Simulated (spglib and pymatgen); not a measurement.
```yaml
crystal:
  lattice:
    - [5.77535, 0.00000, 0.00000]
    - [0.00000, 5.07422, 0.00000]
    - [0.00000, 0.00000, 8.16742]
  atoms:
    - { symbol: Pr, position: [0.24249, 0.25000, 0.58478] }
    - { symbol: Pr, position: [0.75751, 0.75000, 0.41522] }
    - { symbol: Pr, position: [0.25751, 0.75000, 0.08478] }
    - { symbol: Pr, position: [0.74249, 0.25000, 0.91522] }
    - { symbol: B, position: [0.08456, 0.25000, 0.23842] }
    - { symbol: B, position: [0.91544, 0.75000, 0.76158] }
    - { symbol: B, position: [0.41544, 0.75000, 0.73842] }
    - { symbol: B, position: [0.58456, 0.25000, 0.26158] }
    - { symbol: O, position: [0.08886, 0.48354, 0.32371] }
    - { symbol: O, position: [0.91114, 0.51646, 0.67629] }
    - { symbol: O, position: [0.41114, 0.51646, 0.82371] }
    - { symbol: O, position: [0.58886, 0.48354, 0.17629] }
    - { symbol: O, position: [0.58886, 0.01646, 0.17629] }
    - { symbol: O, position: [0.41114, 0.98354, 0.82371] }
    - { symbol: O, position: [0.91114, 0.98354, 0.67629] }
    - { symbol: O, position: [0.08886, 0.01646, 0.32371] }
    - { symbol: O, position: [0.09975, 0.25000, 0.07125] }
    - { symbol: O, position: [0.90025, 0.75000, 0.92875] }
    - { symbol: O, position: [0.40025, 0.75000, 0.57125] }
    - { symbol: O, position: [0.59975, 0.25000, 0.42875] }
```

Task: Give the reciprocal lattice vectors (with 2π) and the volume of the Brillouin zone.

Result: rows in 1/Å:
```
1.0879  0.0000  0.0000
0.0000  1.2383  0.0000
0.0000  0.0000  0.7693
```

Zone volume 1.036 Å⁻³.

Task: Reduce the Γ-centred 8×9×6 Monkhorst–Pack mesh by symmetry and time reversal: how many points are left?

Result: 100 of 432.

Coordinates from mp-861504 of the Materials Project (computed, not measured). Worked out with spglib and pymatgen to 0.01 Å.
